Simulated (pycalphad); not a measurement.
An equivalent pycalphad script:

```python
from pycalphad import Database, equilibrium, calculate, variables as v
import numpy as np
db = Database('COST507.tdb')
comps = ['AL', 'ZN', 'SN', 'VA']
phases = ['BCT_A5', 'FCC_A1', 'HCP_ZN', 'LIQUID']
eq = equilibrium(db, comps, phases, {v.X('ZN'): 0.0032, v.X('SN'): 0.0417, v.T: np.arange(1100, 349, -20), v.P: 101325, v.N: 1}, output=['HM', 'SM'])
```

CALPHAD calculation (pycalphad, COST 507 light-alloy database (1999)), 1 atm. These are 1990s assessments: newer ones move some temperatures and phases. Amounts are mole fractions of atoms.

Results at three of the temperatures:

```
T = 680.00 K, P = 101325 Pa, N = 1 mol of atoms
G = -24774 J/mol, H = 10767 J/mol, S = 52.27 J/(mol K)  (SER reference)
chemical potentials (J/mol): Al -23880, Zn -53955, Sn -43007
phase             fraction      x(Al)      x(Zn)      x(Sn)
FCC_A1              0.9525     0.9965     0.0029   0.000554
LIQUID              0.0475     0.1235     0.0090     0.8676
```

```
T = 600.00 K, P = 101325 Pa, N = 1 mol of atoms
G = -20739 J/mol, H = 8392 J/mol, S = 48.55 J/(mol K)  (SER reference)
chemical potentials (J/mol): Al -20006, Zn -44858, Sn -35692
phase             fraction      x(Al)      x(Zn)      x(Sn)
FCC_A1              0.9555     0.9968     0.0029   0.000208
LIQUID              0.0445     0.0585     0.0086     0.9328
```

```
T = 560.00 K, P = 101325 Pa, N = 1 mol of atoms
G = -18836 J/mol, H = 7249 J/mol, S = 46.58 J/(mol K)  (SER reference)
chemical potentials (J/mol): Al -18180, Zn -40427, Sn -32216
phase             fraction      x(Al)      x(Zn)      x(Sn)
FCC_A1              0.9564     0.9969     0.0030   0.000113
LIQUID              0.0436     0.0385     0.0084     0.9531
```

Changes of the phase set, refined by bisection:

| T (K) | phases above | phases below |
|---|---|---|
| 909.0 | liquid | fcc + liquid |
| 500.2 | fcc + liquid | bct (Sn) + fcc + liquid |
| 500.0 | bct (Sn) + fcc + liquid | bct (Sn) + fcc |

FCC_A1 is fcc.
